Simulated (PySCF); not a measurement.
Gas-phase reaction: GeH3F + 4 GeF3 → 5 GeF2 + 3 HF

Computed with PySCF and rigid-rotor harmonic-oscillator thermochemistry at 1 bar. † marks an energy on the PBE0/def2-TZVP geometry and frequencies. CCSD(T) freezes the core. Open shells (unrestricted): GeF3 (multiplicity 2); the rest are closed-shell singlets. Ge: all electrons, no relativistic terms. GeF3: computed as isolated molecules; such fragments, hydroxides, amides, oligomers or adducts are transient or little studied in the gas. CCSD(T) isn't extrapolated to the basis-set limit.

PBE/def2-TZVP† gives ΔH°(298 K) = -220 kJ.

Q: What do M06-2X/def2-TZVP†, LDA/def2-TZVP†, CCSD(T)/def2-SVP† give?

A: M06-2X/def2-TZVP†: -94 kJ; LDA/def2-TZVP†: -167 kJ; CCSD(T)/def2-SVP†: -156 kJ. For scale, ΔH°(298 K) is -220 kJ at this level, -226 kJ at ωB97M-V/def2-TZVP†, and runs from -601 to 22 kJ over the 20 levels computed.
